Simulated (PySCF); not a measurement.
Gas-phase reaction: 2 ZrCl3OH + HO2 + ClO = 2 ZrOCl2 + 3 HOCl

Method: PySCF energies plus ideal-gas RRHO corrections (1 bar). † marks an energy on the PBE0/def2-TZVP geometry and frequencies; other levels use their own. Open shells (unrestricted): HO2 (multiplicity 2), ClO (multiplicity 2, electronic degeneracy 4); the rest are closed-shell singlets. Spin-orbit splitting is ignored; it lowers the true energy and changes the entropy of ClO. B3LYP is the form with VWN-RPA correlation. Zr: scalar-relativistic def2 core potential, no spin-orbit coupling. ZrCl3OH, ZrOCl2: computed as isolated molecules; such fragments, hydroxides, amides, oligomers or adducts are transient or little studied in the gas. The harmonic model lacks anharmonicity and excited electronic states, which grow with temperature; levels with a mode under 35 cm⁻¹ are left out. Soft modes under 120 cm⁻¹ make the harmonic entropy rough for ZrCl3OH, ZrOCl2.

ΔH° and ΔS° at 298 K: B3LYP/def2-TZVP† 469 kJ, 168 J/K; BLYP/def2-TZVP† 438 kJ, 168 J/K; M06-2X/def2-TZVP† 468 kJ, 168 J/K; PBE0/def2-TZVP 479 kJ, 168 J/K.

Q: With the heat capacities included, give log10 K (1 bar) at 500, 600, 1000, 1200, 1600 K from B3LYP/def2-TZVP†, BLYP/def2-TZVP†, M06-2X/def2-TZVP†, PBE0/def2-TZVP.

A: 
| T (K) | B3LYP/def2-TZVP† | BLYP/def2-TZVP† | M06-2X/def2-TZVP† | PBE0/def2-TZVP |
|---|---|---|---|---|
| 500 | -40.4 | -37.1 | -40.3 | -41.5 |
| 600 | -32.4 | -29.6 | -32.3 | -33.3 |
| 1000 | -16.5 | -14.9 | -16.5 | -17.0 |
| 1200 | -12.6 | -11.3 | -12.6 | -13.1 |
| 1600 | -7.8 | -6.8 | -7.8 | -8.2 |
